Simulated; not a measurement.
Consider the energy of the reaction as written. Reaction: 2 S (Fddd) + 2 V (bcc) + 1/2 N2 (gas) → cell A. A negative value means that the right-hand side lies lower.

Cell A: a slab of composition V2S2N, 5 atoms, hexagonal cell of 3.01 Å (7.8 Å²), symmetry P-3m1 within 0.02 Å, 5.3 Å thick under 16 Å of vacuum, in-plane vectors held at the given values, so it may be strained; planes from bottom to top: S | V | N | V | S; a model cell; partly filled levels (a metallic host or states in the gap) with PBE; spin state with PBE: no moments, k-point mesh 11×11×1.
```yaml
crystal:
  lattice:
    - [3.01000, 0.00000, 0.00000]
    - [1.50500, 2.60674, 0.00000]
    - [0.00000, 0.00000, 21.13348]
  atoms:
    - { symbol: N, position: [0.00000, 0.00000, 0.50000] }
    - { symbol: V, position: [0.33333, 0.33333, 0.54968] }
    - { symbol: V, position: [0.66667, 0.66667, 0.45032] }
    - { symbol: S, position: [0.66667, 0.66667, 0.62478] }
    - { symbol: S, position: [0.33333, 0.33333, 0.37522] }
```

Reference: S (Fddd), 32 atoms in the cell, k-point mesh 4×4×4 on the run's own vectors. Conventional cell: a = 10.3211 Å, b = 12.6924 Å, c = 24.3750 Å, α = 90.00°, β = 90.00°, γ = 90.00°.

Reference: V (bcc, Im-3m), 1 atom in the cell; spin state with PBE: no moments, k-point mesh 28×28×28 on the run's own vectors. Conventional cell: a = b = c = 2.9523 Å, α = β = γ = 90.00°.

Reference: an isolated N2 molecule (singlet) in a box of 11 × 11 × 13 Å.

Computed with an electronic-structure code (plane waves, PAW), the program's default PAW set, cutoff 420 eV, 500 eV for r2SCAN. The structures are at rest with PBE+D3(BJ), within the held lattices; other levels are single points on them. Neutral cells; Fermi-Dirac smearing of at most 0.10 eV in the solids, energies taken to zero width. The lattices are those relaxed with PBE+D3(BJ) or held as stated, so at other levels the solids can be strained, which adds to the spread. Larger cells are relaxed from a start prepared with the learned potential CHGNet, on a coarser mesh till forces fall under 0.03 eV/Å, which some starts already meet. A dispersion term (D3(BJ), or D4 for r2SCAN) was computed beside these levels and is taken off wherever the name lacks it. The PAW files were made for PBE and serve at the other functionals too. Space groups of crystals are read within 0.01 Å. Nuclei at rest; no vibrational terms. Cells are local rest points, mostly with their start's symmetry. No Hubbard U is applied. No correction for cell size. Cell A has symmetry P-3m1 within 0.02 Å and got no random move, so less symmetric positions, which may lie lower, weren't tried.

Question: Estimate the value that r2SCAN+D4 returns for this input.

Answer: -5.40 eV, for 2 S (Fddd) + 2 V (bcc) + 1/2 N2 (gas) → cell A.

Question: How does the value move with the functional?

Answer: 
```csv
Method,value (eV),less r2SCAN+D4
PBE,-4.77,0.63
PBE+D3(BJ),-4.73,0.67
r2SCAN,-5.29,0.11
```

The levels shown span 0.67 eV, from r2SCAN+D4 (-5.40) to PBE+D3(BJ) (-4.73).

The program is a code for electronic structure.
